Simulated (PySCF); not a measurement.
C2HF4, SMILES F[C](F)C(F)F, multiplicity 2. The structure is a stationary point at PBE0-D3(BJ)/def2-SVP. The isomer is the one that the SMILES or the coordinates give; other isomers of the formula were not compared. The values are those of a single conformer.

Computed equilibrium geometry at PBE0-D3(BJ)/def2-SVP (PySCF confirms it by a frequency run) as bond lengths and angles (one conformer of several):
Atoms: F1 C2 F3 C4 F5 F6 H7. Bonds (Å): F1–C2 1.317, C2–F3 1.312, C2–C4 1.500, C4–F5 1.353, C4–F6 1.341, C4–H7 1.103. Bond angles (°): F1–C2–F3 112.0, F1–C2–C4 114.4, F3–C2–C4 115.8, C2–C4–F5 110.5, C2–C4–F6 109.3, C2–C4–H7 110.2, F5–C4–F6 108.1, F5–C4–H7 108.7, F6–C4–H7 110.1.
Charge 0, spin multiplicity 2.
